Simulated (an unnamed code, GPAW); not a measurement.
A GPAW input for a self-consistent single point of MnAs (P6_3/mmc, 4 atoms in the cell) (DFT PBE, plane waves, GPAW PAW datasets PBE (gpaw-data 1.0.1)):

```python
from ase import Atoms
from ase.units import GPa
from gpaw import GPAW, PW, FermiDirac

atoms = Atoms(['Mn', 'Mn', 'As', 'As'],
              cell=[[3.633234, 0.000000, 0.000000],
                    [-1.816617, 3.146473, 0.000000],
                    [0.000000, 0.000000, 5.541965]],
              scaled_positions=[[0.000000, 0.000000, 0.000000],
                                [0.000000, 0.000000, 0.500000],
                                [0.666667, 0.333333, 0.750000],
                                [0.333333, 0.666667, 0.250000]],
              pbc=True)

atoms.set_initial_magnetic_moments([4.0, 4.0, 0.0, 0.0])

calc = GPAW(spinpol=True,
            mode=PW(850),
            xc='PBE',
            kpts={'size': (7, 7, 4), 'gamma': True},
            occupations=FermiDirac(0.1),
            nbands=-8,
            convergence={'density': 1e-05},
            symmetry={'symmorphic': False, 'tolerance': 0.0005},
            maxiter=100)

atoms.calc = calc

energy = atoms.get_potential_energy()
print('Energy (eV):', round(energy, 6))
forces = atoms.get_forces()
print('Forces (eV/Ang):')
print(forces.round(5))
stress = atoms.get_stress()
print('Stress (GPa, Voigt):', (stress / GPa).round(4))
```

**Question.** Write the same calculation as an input for the unnamed code.

**Answer.** One input that does it (others would too):

Input for the unnamed code:
```yaml
crystal:
  lattice:
    - [3.63323400, 0.00000000, 0.00000000]
    - [-1.81661700, 3.14647300, 0.00000000]
    - [0.00000000, 0.00000000, 5.54196500]
  atoms:
    - { symbol: Mn, position: [0.00000000, 0.00000000, 0.00000000], spin: 4.0 }
    - { symbol: Mn, position: [0.00000000, 0.00000000, 0.50000000], spin: 4.0 }
    - { symbol: As, position: [0.66666700, 0.33333300, 0.75000000] }
    - { symbol: As, position: [0.33333300, 0.66666700, 0.25000000] }
kpoints:
  mp_grid: { grid: [7, 7, 4] }
hamiltonian:
  xc: pbe
  pseudopotentials: { kind: paw }
magnetization:
  spin_polarized: true
scf:
  occupations: { method: fermi_dirac, width: 0.1 eV }
output:
  forces: true
  eigenvalues: true
  stress: true
```

Basis settings and potentials, where a program has them, do not carry over. This input uses DFT, PBE, plane waves, default PAW files. Both were run: pressure 0.49 GPa in GPAW and 0.29 in the unnamed code; size of the net moment 1.39 μB/atom in GPAW and 1.41 in the unnamed code. The unnamed code's pressure is the one without its finite-basis correction.

On GPAW: the starting cell comes from a database of computed structures (which also holds hypothetical and non-ambient phases and stackings), without a prior relaxation at this level. Its lattice was rescaled by a random factor within 2.5 % of one. For this run, on top of that: lattice scaled by 0.98. The magnetic order is the one reached from the typed start; others were not searched systematically.

On the unnamed code: the starting cell comes from a database of computed structures (which also holds hypothetical and non-ambient phases and stackings), without a prior relaxation at this level. Its lattice was rescaled by a random factor within 2.5 % of one. For this run, on top of that: lattice scaled by 0.98. The magnetic order is the one reached from the typed start; others were not searched systematically.
